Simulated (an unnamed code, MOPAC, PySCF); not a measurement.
System: ZnNH$_{2}$F, charge 0, multiplicity 1. SMILES: [NH2][Zn][F]
Coordinates optimised at B3LYP-D3(BJ)/def2-TZVP (unnamed code):
```
N
H 1 1.0128
H 1 1.0128 2 107.63
Zn 1 1.8180 2 114.59 3 128.72
F 4 1.7549 1 175.00 2 117.43
```

Quantity: size of the dipole moment, in D. Set-up: LANL2DZ with its own core potentials from Na on; non-relativistic; dispersion terms only where a functional's name holds one; spin-orbit terms left out; 6-31G* and kin with 6d, 5d where marked. Ab initio and DFT rows: single points at B3LYP-D3(BJ) geometries (unnamed code). Semi-empirical rows: dipoles at the shared geometry.

```json
[
 {"level": "PM3", "program": "MOPAC", "size of the dipole moment (D)": "2.85"},
 {"level": "PM6", "program": "MOPAC", "size of the dipole moment (D)": "3.25"},
 {"level": "MNDO", "program": "MOPAC", "size of the dipole moment (D)": "2.52"},
 {"level": "SVWN5/6-31G* with LANL2DZ past Ar", "program": "unnamed code", "size of the dipole moment (D)": "2.60"},
 {"level": "PBE/def2-SVP", "program": "unnamed code", "size of the dipole moment (D)": "2.51"},
 {"level": "BP86/6-31G* with LANL2DZ past Ar (5d)", "program": "PySCF", "size of the dipole moment (D)": "2.48"},
 {"level": "B3LYP/STO-3G", "program": "unnamed code", "size of the dipole moment (D)": "1.13"},
 {"level": "B3LYP/3-21G", "program": "unnamed code", "size of the dipole moment (D)": "2.57"},
 {"level": "B3LYP/6-31G*", "program": "unnamed code", "size of the dipole moment (D)": "2.54"}
]
```

No value to compare with is used here. The 9 habitual levels span 1.13 (B3LYP/STO-3G) to 3.25 D (PM6).

The levels are drawn from those run, B3LYP/6-31G* more often than the rest, none by its result; runs whose electronic state is in doubt are left out.
